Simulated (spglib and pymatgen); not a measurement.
Space group R-3m, hexagonal axes (No. 166); a = 5.5484 Å, b = 5.5484 Å, c = 27.0436 Å, α = 90.00°, β = 90.00°, γ = 120.00°

```tsv
atom	site	symmetry	x	y	z
K	6c	3m	0.0000	0.0000	0.1271
K	6c	3m	0.0000	0.0000	0.2865
Li	6c	3m	0.0000	0.0000	0.4079
Al	3a	-3m	0.0000	0.0000	0.0000
Al	3b	-3m	0.0000	0.0000	0.5000
H	18h	.m	0.1511	0.3023	0.0373
H	18h	.m	0.0448	0.5224	0.1273
```

Question: Do the factor-group analysis of the Γ-point phonons.

Answer: Point group -3m, 20 atoms in the primitive cell, 60 modes. Γ = 7A1g + 2A2g + 9Eg + 2A1u + 9A2u + 11Eu. Acoustic: A2u + Eu. IR active: 8A2u + 10Eu. Raman active: 7A1g + 9Eg. Silent: 2A2g + 2A1u. (Labels as in phonopy's character tables, standard setting.)

Structure: Materials Project mp-23774, relaxed with DFT. (spglib and pymatgen; tolerance 0.01 Å.)
